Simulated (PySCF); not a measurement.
Gas-phase reaction: 4 SiH₂F + 3 SiH₂Cl₂ → 2 SiH₄ + SiF₄ + 2 H₃SiSiCl₃

Energies from PySCF, thermal terms from the rigid-rotor harmonic-oscillator model, ideal gas at 1 bar. † marks an energy on the PBE0/def2-TZVP geometry and frequencies; other levels use their own. MP2 freezes the core. 6-31G* has spherical d functions here. Open shells (unrestricted): SiH₂F (multiplicity 2); the rest are closed-shell singlets. B3LYP is the form with VWN-RPA correlation. SiH₂F, H₃SiSiCl₃: computed as isolated molecules; such fragments, hydroxides, amides, oligomers or adducts are transient or little studied in the gas. MP2 isn't extrapolated to the basis-set limit.

| level | ΔH°(298 K), kJ |
|---|---|
| B3LYP/6-31G* | -742 |
| HF/def2-TZVP† | … |
| M06-2X/def2-TZVP† | -741 |
| MP2/def2-TZVPP† | … |
| PBE/def2-TZVP† | -722 |
| PBE0/def2-SVP† | … |
| r2SCAN/def2-TZVP† | -732 |
| ωB97M-V/def2-TZVP† | … |
| ωB97X-V/def2-TZVP† | -782 |

Problem. What belongs in the gaps?

Solution. 
- HF/def2-TZVP†, ΔH°(298 K), kJ: -569
- MP2/def2-TZVPP†, ΔH°(298 K), kJ: -768
- PBE0/def2-SVP†, ΔH°(298 K), kJ: -755
- ωB97M-V/def2-TZVP†, ΔH°(298 K), kJ: -786
